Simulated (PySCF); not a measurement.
Input for PySCF: R-HF/STO-3G on C3H6O (SMILES CCC=O), a point of a torsion scan.

```python
from pyscf import gto, scf, dft, mp
from pyscf.data.elements import chemcore

mol = gto.M(
    atom='''
    C    -1.16062316   -0.25265914    0.06911242
    C     0.12056618    0.55879854   -0.07462804
    C     1.35611963   -0.29126833    0.01252958
    O     1.40365799   -1.47562262   -0.15788988
    H    -1.21685895   -0.69205150    1.06183353
    H    -2.03294970    0.37694082   -0.08533750
    H    -1.17346742   -1.05904408   -0.65953756
    H     0.15471733    1.05087683   -1.05203601
    H     0.17628123    1.34420032    0.68236743
    H     2.27787984    0.29207839    0.21792339
    ''',
    basis='sto-3g',
    charge=0, spin=0, verbose=3, max_memory=1800)
mf = scf.RHF(mol)
mf.conv_tol = 1e-8
mf.max_cycle = 100
mf.kernel()
if not mf.converged:
    mf = mf.newton().run(mf.mo_coeff, mf.mo_occ)
```

Problem. What total energy does the run end on?

Solution. -189.5232 hartree.
